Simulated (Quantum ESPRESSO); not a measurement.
# How field gradients follow strain in TlAsF6 (R-3)

```
TlAsF6
1.0
    3.72073     2.14816     2.48272
   -3.72073     2.14816     2.48272
    0.00000    -4.29632     2.48272
Tl As F
1 1 6
Cartesian
  0.00000   0.00000   0.00000
  0.00000   0.00000   3.72408
 -0.34022   1.37796   4.74344
  0.34022  -1.37796   2.70473
 -1.02324  -0.98362   4.74344
  1.02324   0.98362   2.70473
  1.36346  -0.39434   4.74344
 -1.36346   0.39434   2.70473
```
The geometry is a computed Materials Project entry, not a measured one. It is TlAsF6 in R-3; whether this form has been observed was not checked. Stability against distortions was not tested. Forces on the atoms reach 0.40 eV/Å at this level.

Isotropic strain: all lattice vectors are scaled together, so the volume changes by about three times as much; fractional positions kept.

Method: field gradients by a PBE PAW density (pw.x of a modified build of Quantum ESPRESSO, JTH datasets) with the all-electron reconstruction of Petrilli and co-workers, 22.5 Ha, k-mesh 5×5×5 through Γ. Values are those of the named site's first atom. Cores are frozen. Against all-electron runs on small test molecules, this scheme's |Vzz| missed by −8 % on As, −6 to +4 % (−29 % in KF) on F. Tl had no test against all-electron runs. Spin–orbit coupling is left out, a limit on Tl.

| lattice scale factor | Vzz Tl (a.u.) | Vzz As (a.u.) | Vzz F (a.u.) |
|---|---|---|---|
| 0.98 | -0.031 | -0.047 | 1.939 |
| 1 | -0.039 | -0.043 | 2.047 |
| 1.02 | -0.044 | -0.040 | 2.151 |
